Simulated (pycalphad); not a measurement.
All values are pycalphad results on the COST 507 light-alloy database (1999) (1 atm), not direct measurements. These are 1990s assessments: newer ones move some temperatures and phases. Diffusion is slow at the low end, where real alloys seldom reach equilibrium.

**Question.** How does the equilibrium phase assembly of Ti-11.3Ta (wt.%) change on cooling from 2850 K to 500 K?

**Answer.** 
```tsv
T (K)	phases above	phases below
1982.7	liquid	bcc + liquid
1967.3	bcc + liquid	bcc
1106.4	bcc	bcc + hcp
964.2	bcc + hcp	hcp
858.9	hcp	bcc + hcp
```
Changes were sought between steps of 50 K, so a narrower field can be missed.
